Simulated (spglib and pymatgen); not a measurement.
Simulated powder pattern, Fe Kα, λ = 1.93735 Å (kinematic, ideal powder, no thermal factors, no anomalous dispersion; the 14 strongest lines at most, above 1 %, up to 2θ = 90°):

```csv
2θ (°),I/Imax (%)
17.50,23
28.62,19
31.57,58
31.99,17
32.01,16
35.50,20
37.84,100
39.09,17
40.16,14
42.83,22
45.56,38
48.82,13
54.31,16
59.95,14
```

Pick the candidate that matches the pattern.
A) CoH2Cl2O, Pnma (No. 62), a = 8.8809 Å, b = 3.5747 Å, c = 11.4753 Å, α = β = γ = 90.00°
B) Ba2Co4ClO7, R-3m, hexagonal axes (No. 166), a = b = 5.7430 Å, c = 46.0198 Å, α = β = 90.00°, γ = 120.00°
C) HoSeClO3, Pnma (No. 62), a = 7.2797 Å, b = 6.9893 Å, c = 8.8556 Å, α = β = γ = 90.00°
D) Co3Se4(ClO5)2, C2/m (No. 12), a = 7.5174 Å, b = 14.0631 Å, c = 5.9396 Å, α = γ = 90.00°, β = 108.19°

D, Co3Se4(ClO5)2, C2/m (No. 12), a = 7.5174 Å, b = 14.0631 Å, c = 5.9396 Å, α = γ = 90.00°, β = 108.19°

Other candidates: CoH2Cl2O, DFT-relaxed, Materials Project mp-1192030; Ba2Co4ClO7, DFT-relaxed, Materials Project mp-646670; HoSeClO3, DFT-relaxed, Materials Project mp-23587.

Coordinates from mp-1105151 of the Materials Project (computed, not measured). Analysis: spglib and pymatgen, 0.01 Å.
